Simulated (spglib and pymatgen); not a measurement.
## Ce₄Mg₇Ge₆: one structure

An unreduced description of a crystal follows.

```cif
data_Ce4Ge6Mg7
_chemical_formula_sum 'Ce4 Ge6 Mg7'
_space_group_name_H-M_alt 'P 1'
_space_group_IT_number 1
_cell_length_a 11.05539
_cell_length_b 12.74322
_cell_length_c 13.51590
_cell_angle_alpha 160.533
_cell_angle_beta 40.073
_cell_angle_gamma 137.698
loop_
_space_group_symop_operation_xyz
  'x, y, z'
loop_
_atom_site_label
_atom_site_type_symbol
_atom_site_fract_x
_atom_site_fract_y
_atom_site_fract_z
_atom_site_occupancy
Ce1 Ce 0.57566 0.70298 0.24651 1
Ce2 Ce 0.06446 0.11838 0.50211 1
Ce3 Ce 0.85586 0.78788 0.60641 1
Ce4 Ce 0.78426 0.03348 0.14221 1
Ge1 Ge 0.62306 0.04038 0.72281 1
Ge2 Ge 0.56406 0.37738 0.75231 1
Ge3 Ge 0.10086 0.61108 0.48391 1
Ge4 Ge 0.07606 0.44398 0.99631 1
Ge5 Ge 0.01706 0.78098 0.02581 1
Ge6 Ge 0.53926 0.21028 0.26471 1
Mg1 Mg 0.19426 0.24458 0.93721 1
Mg2 Mg 0.32006 0.91068 0.37431 1
Mg3 Mg 0.24166 0.01028 0.91351 1
Mg4 Mg 0.44586 0.57678 0.81141 1
Mg5 Mg 0.69846 0.44598 0.18511 1
Mg6 Mg 0.39846 0.81108 0.83511 1
Mg7 Mg 0.94166 0.37538 0.56351 1
```

**Question.** Determine the space group and list the independent atoms.

**Answer.** Monoclinic, point group 2/m, Pearson symbol mS34; the primitive cell holds 17 atoms. Sites, in one of the equivalent choices of origin:

Space group C2/m (No. 12); a = 16.8694 Å, b = 4.5044 Å, c = 12.7432 Å, α = γ = 90.00°, β = 122.78°

```
atom  site  symmetry       x       y       z
----  ----  --------  ------  ------  ------
Ce      4i         m  0.2679  0.0000  0.3907
Ce      4i         m  0.3722  0.0000  0.1645
Mg      4i         m  0.0392  0.0000  0.1388
Mg      4i         m  0.0629  0.0000  0.3968
Mg      4i         m  0.1892  0.5000  0.1539
Mg      2d       2/m  0.0000  0.5000  0.5000
Ge      4i         m  0.1220  0.0000  0.6553
Ge      4i         m  0.1515  0.0000  0.0218
Ge      4i         m  0.1096  0.5000  0.3100
```

The structure is the DFT-relaxed one (GGA, GGA+U or r2SCAN) of Materials Project entry mp-1205465. By spglib and pymatgen, symprec 0.01 Å.
